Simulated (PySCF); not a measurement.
Gas-phase reaction: 3 B₂O + 3 HBO₂ → B₃O₃H₃ + 3 B₂O₂

Method: PySCF energies plus ideal-gas RRHO corrections (1 bar). 'Table' is the NASA 1993 thermochemical table (part measured, part estimated). After a fit of one offset per element over all species, the range-separated, M06-2X, PBE0/def2-QZVP and CCSD(T)/def2-TZVPP enthalpies, where run, lie to one side of the table for B₂O (+77 kJ/mol), B₃O₃H₃ (+31 kJ/mol): a fault of the table's entry, another state or a shared error of the levels is possible; this was not checked at source. † marks an energy on the PBE0/def2-TZVP geometry and frequencies; other levels use their own. All species are closed-shell singlets. B3LYP is the form with VWN-RPA correlation. For this reaction the table lies outside the span of B3LYP, CCSD(T), M06-2X, MP2, PBE0, r2SCAN, ωB97M-V, ωB97X-V in their largest bases here; which side is off was not settled. Strong static correlation: B₂O. The table's entry may be an old estimate for B₂O, HBO₂, B₃O₃H₃, B₂O₂ (not checked at source).

| level | ΔH°(298 K), kJ |
|---|---|
| table | -1192.4 |
| B3LYP/def2-TZVP† | ? |
| HF/def2-TZVP† | ? |
| PBE0/def2-QZVP† | ? |
| PBE0/def2-SVP† | -1570.4 |
| PBE0/def2-TZVP | -1489.0 |
| LDA/def2-TZVP† | -1628.7 |
| ωB97X-V/def2-TZVP† | ? |

Fill in the missing entries.


- B3LYP/def2-TZVP†, ΔH°(298 K), kJ: -1452.0
- HF/def2-TZVP†, ΔH°(298 K), kJ: -1201.2
- PBE0/def2-QZVP†, ΔH°(298 K), kJ: -1475.6
- ωB97X-V/def2-TZVP†, ΔH°(298 K), kJ: -1450.3
